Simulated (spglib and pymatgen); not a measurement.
## Ba3LiRu2O9: one structure

Space group P6₃/mmc (No. 194); a = 5.8677 Å, b = 5.8677 Å, c = 14.3939 Å, α = 90.00°, β = 90.00°, γ = 120.00°

```tsv
atom	site	symmetry	x	y	z
Ba	4f	3m.	0.6667	0.3333	0.0899
Ba	2b	-6m2	0.0000	0.0000	0.2500
Li	2a	-3m.	0.0000	0.0000	0.0000
Ru	4f	3m.	0.3333	0.6667	0.1523
O	6h	mm2	0.0332	0.5166	0.2500
O	12k	.m.	0.1740	0.3479	0.0856
```

Primitive lattice vectors (Å):
```
 5.8677   0.0000   0.0000
-2.9339   5.0816   0.0000
 0.0000   0.0000  14.3939
```

Question: Give the reciprocal lattice vectors (with 2π) and the volume of the Brillouin zone.

Answer: rows in 1/Å:
```
1.0708  0.6182  0.0000
0.0000  1.2365  0.0000
0.0000  0.0000  0.4365
```

Zone volume 0.5780 Å⁻³.

Question: How many irreducible k-points remain of a Γ-centred 5×5×2 mesh, with time reversal?

Answer: 10 of 50.

Structure: Materials Project mp-542122, relaxed with DFT. Analysis: spglib and pymatgen, 0.01 Å.
